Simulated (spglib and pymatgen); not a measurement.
# CsBa2SnS4Cl: one structure

Input:

```cif
data_Ba8Cl4Cs4S16Sn4
_chemical_formula_sum 'Cs4 Ba8 Sn4 S16 Cl4'
_space_group_name_H-M_alt 'P 1'
_space_group_IT_number 1
_cell_length_a 10.12218
_cell_length_b 8.97426
_cell_length_c 12.78174
_cell_angle_alpha 90.000
_cell_angle_beta 90.877
_cell_angle_gamma 90.000
loop_
_space_group_symop_operation_xyz
  'x, y, z'
loop_
_atom_site_label
_atom_site_type_symbol
_atom_site_fract_x
_atom_site_fract_y
_atom_site_fract_z
_atom_site_occupancy
Cs1 Cs 0.52190 0.08460 0.82830 1
Cs2 Cs 0.47810 0.91540 0.17170 1
Cs3 Cs 0.47810 0.58460 0.67170 1
Cs4 Cs 0.52190 0.41540 0.32830 1
Ba1 Ba 0.97960 0.09260 0.82230 1
Ba2 Ba 0.02040 0.90740 0.17770 1
Ba3 Ba 0.02040 0.59260 0.67770 1
Ba4 Ba 0.97960 0.40740 0.32230 1
Ba5 Ba 0.25180 0.10140 0.52280 1
Ba6 Ba 0.74820 0.89860 0.47720 1
Ba7 Ba 0.74820 0.60140 0.97720 1
Ba8 Ba 0.25180 0.39860 0.02280 1
Sn1 Sn 0.24250 0.81250 0.90010 1
Sn2 Sn 0.75750 0.18750 0.09990 1
Sn3 Sn 0.75750 0.31250 0.59990 1
Sn4 Sn 0.24250 0.68750 0.40010 1
S1 S 0.56100 0.17470 0.55910 1
S2 S 0.43900 0.82530 0.44090 1
S3 S 0.43900 0.67470 0.94090 1
S4 S 0.56100 0.32530 0.05910 1
S5 S 0.21780 0.87130 0.71640 1
S6 S 0.78220 0.12870 0.28360 1
S7 S 0.78220 0.37130 0.78360 1
S8 S 0.21780 0.62870 0.21640 1
S9 S 0.94570 0.15840 0.56260 1
S10 S 0.05430 0.84160 0.43740 1
S11 S 0.05430 0.65840 0.93740 1
S12 S 0.94570 0.34160 0.06260 1
S13 S 0.21690 0.03750 0.00000 1
S14 S 0.78310 0.96250 0.00000 1
S15 S 0.78310 0.53750 0.50000 1
S16 S 0.21690 0.46250 0.50000 1
Cl1 Cl 0.78450 0.82840 0.72530 1
Cl2 Cl 0.21550 0.17160 0.27470 1
Cl3 Cl 0.21550 0.32840 0.77470 1
Cl4 Cl 0.78450 0.67160 0.22530 1
```

**Question.** Reduce this cell to its standard setting and name the space group.

**Answer.** Monoclinic, point group 2/m, Pearson symbol mP36; the primitive cell holds 36 atoms. Sites, in one of the equivalent choices of origin:

Space group P2₁/c (No. 14); a = 10.1222 Å, b = 8.9743 Å, c = 12.7817 Å, α = 90.00°, β = 90.88°, γ = 90.00°

```tsv
atom	site	symmetry	x	y	z
Cs	4e	1	0.5219	0.4154	0.3283
Ba	4e	1	0.0204	0.9074	0.1777
Ba	4e	1	0.2518	0.3986	0.0228
Sn	4e	1	0.7575	0.1875	0.0999
S	4e	1	0.5610	0.3253	0.0591
S	4e	1	0.2178	0.6287	0.2164
S	4e	1	0.0543	0.8416	0.4374
S	4e	1	0.2169	0.0375	0.0000
Cl	4e	1	0.2155	0.1716	0.2747
```

Coordinates from mp-1194731 of the Materials Project (computed, not measured). Worked out with spglib and pymatgen to 0.01 Å.
